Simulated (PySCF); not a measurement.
Gas-phase reaction: ZrCl3OH + 2 O + 2 H ⇌ ZrCl2(OH)2 + HOCl

Method: PySCF energies plus ideal-gas RRHO corrections (1 bar). † marks an energy on the PBE0/def2-TZVP geometry and frequencies; other levels use their own. MP2 and CCSD(T) freeze the core. Open shells (unrestricted): O (multiplicity 3, electronic degeneracy 9), H (multiplicity 2); the rest are closed-shell singlets. Spin-orbit splitting is ignored; it lowers the true energy and changes the entropy of O. B3LYP is the form with VWN-RPA correlation. Zr: scalar-relativistic def2 core potential, no spin-orbit coupling. ZrCl3OH, ZrCl2(OH)2: computed as isolated molecules; such fragments, hydroxides, amides, oligomers or adducts are transient or little studied in the gas. MP2 isn't extrapolated to the basis-set limit; its ΔH°(298 K) is -1036.3 kJ in def2-SVP and -1130.3 kJ in def2-TZVPP. CCSD(T) isn't extrapolated to the basis-set limit; its ΔH°(298 K) is -1006.3 kJ in def2-SVP and -1091.7 kJ in def2-TZVPP. The harmonic model lacks anharmonicity and excited electronic states, which grow with temperature; levels with a mode under 35 cm⁻¹ are left out. Soft modes under 120 cm⁻¹ make the harmonic entropy rough for ZrCl3OH, ZrCl2(OH)2.

ΔH° and ΔS° at 298 K: B3LYP/def2-TZVP† -1117 kJ, -308 J/K; CCSD(T)/def2-SVP† -1006 kJ, -308 J/K; MP2/def2-SVP† -1036 kJ, -308 J/K; MP2/def2-TZVPP† -1130 kJ, -308 J/K; PBE/def2-SVP -1161 kJ, -311 J/K.

With the heat capacities included, give log10 K (1 bar) at 1000, 1400, 1600, 1800, 2000 K from B3LYP/def2-TZVP†, CCSD(T)/def2-SVP†, MP2/def2-SVP†, MP2/def2-TZVPP†, PBE/def2-SVP.


```csv
T (K),B3LYP/def2-TZVP†,CCSD(T)/def2-SVP†,MP2/def2-SVP†,MP2/def2-TZVPP†,PBE/def2-SVP
1000,41.5,35.7,37.3,42.2,43.7
1400,24.5,20.4,21.5,25.0,26.1
1600,19.2,15.6,16.6,19.6,20.5
1800,15.0,11.8,12.7,15.4,16.2
2000,11.7,8.8,9.6,12.1,12.8
```
